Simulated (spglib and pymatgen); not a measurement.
Space group Pnma (No. 62); a = 6.9761 Å, b = 3.5263 Å, c = 8.3087 Å, α = 90.00°, β = 90.00°, γ = 90.00°

```tsv
atom	site	symmetry	x	y	z
Hf	4c	.m.	0.0490	0.2500	0.6665
Ge	4c	.m.	0.2517	0.2500	0.3615
Mo	4c	.m.	0.1318	0.2500	0.0621
```

In the conventional cell, repeated periodically, the Mo atom at (0.1318, 0.2500, 0.0621) of the first cell is removed; no atom relaxes.

Question: Give the symmetry of the changed crystal and its independent sites.

Answer: Monoclinic, point group m (order 2, from 8), Pearson symbol mP11. (No energy is implied.) Sites in one of the equivalent settings:

Space group Pm (No. 6); a = 6.9761 Å, b = 3.5263 Å, c = 8.3087 Å, α = 90.00°, β = 90.00°, γ = 90.00°

| atom | site | symmetry | x | y | z |
|---|---|---|---|---|---|
| Hf | 1a | m | 0.0490 | 0.0000 | 0.6665 |
| Hf | 1b | m | 0.9510 | 0.5000 | 0.3335 |
| Hf | 1b | m | 0.4510 | 0.5000 | 0.1665 |
| Hf | 1a | m | 0.5490 | 0.0000 | 0.8335 |
| Ge | 1a | m | 0.2517 | 0.0000 | 0.3615 |
| Ge | 1b | m | 0.7483 | 0.5000 | 0.6385 |
| Ge | 1b | m | 0.2483 | 0.5000 | 0.8615 |
| Ge | 1a | m | 0.7517 | 0.0000 | 0.1385 |
| Mo | 1b | m | 0.8682 | 0.5000 | 0.9379 |
| Mo | 1b | m | 0.3682 | 0.5000 | 0.5621 |
| Mo | 1a | m | 0.6318 | 0.0000 | 0.4379 |

Structure: Materials Project mp-1095449, relaxed with DFT. (spglib and pymatgen; tolerance 0.01 Å.)
